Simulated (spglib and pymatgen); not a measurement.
Dy2Ga8Fe: tetragonal, a = 4.2639 Å, b = 4.2639 Å, c = 11.1646 Å, α = 90.00°, β = 90.00°, γ = 90.00°.

Give the spacings of the planes (1 1 -1) and (310) and the angle between them.

d(1 1 -1) = 2.911 Å, d(310) = 1.348 Å, angle between normals 30.3°; both lie in the zone [1 -3 -2].

Compute d for (0 -2 3) and (-1 2 3) and their interplanar angle.

d(0 -2 3) = 1.850 Å, d(-1 2 3) = 1.697 Å, angle between normals 117.6°; both lie in the zone [-12 -3 -2].

Compute d for (2 -1 -1) and (1 2 -2) and their interplanar angle.

d(2 -1 -1) = 1.880 Å, d(1 2 -2) = 1.805 Å, angle between normals 86.9°; both lie in the zone [435].

The structure is the DFT-relaxed one (GGA, GGA+U or r2SCAN) of Materials Project entry mp-1102259. Worked out with spglib and pymatgen to 0.01 Å.
